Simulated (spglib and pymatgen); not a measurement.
# K2GeAs2: one structure

Here is the system:

```xyz
10
Lattice="-3.5144 6.7066 3.2863 3.5144 -6.7066 3.2863 3.5144 6.7066 -3.2863" Properties=species:S:1:pos:R:3 pbc="T T T"
K      1.1686     1.9079     3.2863
K      2.3459     4.7987     0.0000
K     -2.3459     4.7987     3.2863
K      5.8603     1.9079     0.0000
Ge     3.5144     0.0000     1.6431
Ge     0.0000     6.7066     1.6431
As     1.2087     5.3273     3.2863
As     2.3058     1.3793     0.0000
As     1.2087     8.0859     0.0000
As     2.3058    -1.3793     3.2863
```

Question: Reduce this cell to its standard setting and name the space group.

Answer: Orthorhombic, point group mmm, Pearson symbol oI20; the primitive cell holds 10 atoms. Sites, in one of the equivalent choices of origin:

Space group Ibam (No. 72); a = 7.0289 Å, b = 13.4132 Å, c = 6.5725 Å, α = β = γ = 90.00°

| atom | site | symmetry | x | y | z |
|---|---|---|---|---|---|
| K | 8j | ..m | 0.3338 | 0.3578 | 0.0000 |
| Ge | 4b | 222 | 0.0000 | 0.5000 | 0.2500 |
| As | 8j | ..m | 0.3280 | 0.1028 | 0.0000 |

Structure: Materials Project mp-8930, relaxed with DFT. By spglib and pymatgen, symprec 0.01 Å.
